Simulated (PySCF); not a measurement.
Gas-phase reaction: 2 As = As2

Energies from PySCF (xtb for GFN2), thermal terms from the rigid-rotor harmonic-oscillator model, ideal gas at 1 bar. † marks an energy on the PBE0/def2-TZVP geometry and frequencies; other levels use their own. MP2 freezes the core. 6-31G* has spherical d functions here. Open shells (unrestricted): As (multiplicity 4); the rest are closed-shell singlets. GFN2 has no spin-polarisation term. B3LYP is the form with VWN-RPA correlation. As: all electrons, no relativistic terms. MP2 isn't extrapolated to the basis-set limit.

| level | ΔH°(298 K), kJ |
|---|---|
| B3LYP/6-31G* | ___ |
| GFN2-xTB | -668 |
| HF/def2-TZVP† | -51 |
| M06-2X/def2-TZVP† | -329 |
| MP2/def2-SVP† | ___ |
| MP2/def2-TZVPP† | ___ |
| PBE0/def2-SVP† | ___ |
| PBE0/def2-TZVP | -363 |
| LDA/def2-TZVP† | -514 |
| ωB97X-V/def2-TZVP† | -387 |

Question: What belongs in the gaps?

Answer: 
- B3LYP/6-31G*, ΔH°(298 K), kJ: -374
- MP2/def2-SVP†, ΔH°(298 K), kJ: -315
- MP2/def2-TZVPP†, ΔH°(298 K), kJ: -364
- PBE0/def2-SVP†, ΔH°(298 K), kJ: -359
